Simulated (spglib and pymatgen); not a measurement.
# La2Rh7: a form to analyse

Space group R-3m, hexagonal axes (No. 166); a = 5.338 Å, b = 5.338 Å, c = 39.951 Å, α = 90.00°, β = 90.00°, γ = 120.00°

| atom | site | symmetry | x | y | z |
|---|---|---|---|---|---|
| La | 6c | 3m | 0.0000 | 0.0000 | 0.0503 |
| La | 6c | 3m | 0.0000 | 0.0000 | 0.1467 |
| Rh | 3b | -3m | 0.0000 | 0.0000 | 0.5000 |
| Rh | 6c | 3m | 0.0000 | 0.0000 | 0.2777 |
| Rh | 6c | 3m | 0.0000 | 0.0000 | 0.3885 |
| Rh | 9e | .2/m | 0.0000 | 0.5000 | 0.0000 |
| Rh | 18h | .m | 0.5001 | 0.0002 | 0.1097 |

Problem. Which reflections appear in the electron diffraction pattern down [111]?

Solution. one of each Friedel pair, out to 0.65 1/Å (kinematic intensities, thin crystal, no double diffraction; above 0.5 % of the strongest):

```json
[
 {"hkl": "0 1 -1", "g (1/Å)": "0.218", "d (Å)": "4.593", "I (%)": "3.1"},
 {"hkl": "0 2 -2", "g (1/Å)": "0.435", "d (Å)": "2.296", "I (%)": "100"},
 {"hkl": "3 -2 -1", "g (1/Å)": "0.573", "d (Å)": "1.746", "I (%)": "6.0"},
 {"hkl": "3 -1 -2", "g (1/Å)": "0.574", "d (Å)": "1.741", "I (%)": "0.8"},
 {"hkl": "3 -3 0", "g (1/Å)": "0.649", "d (Å)": "1.541", "I (%)": "94"}
]
```

Coordinates from mp-1190346 of the Materials Project (computed, not measured). Analysis: spglib and pymatgen, 0.01 Å.
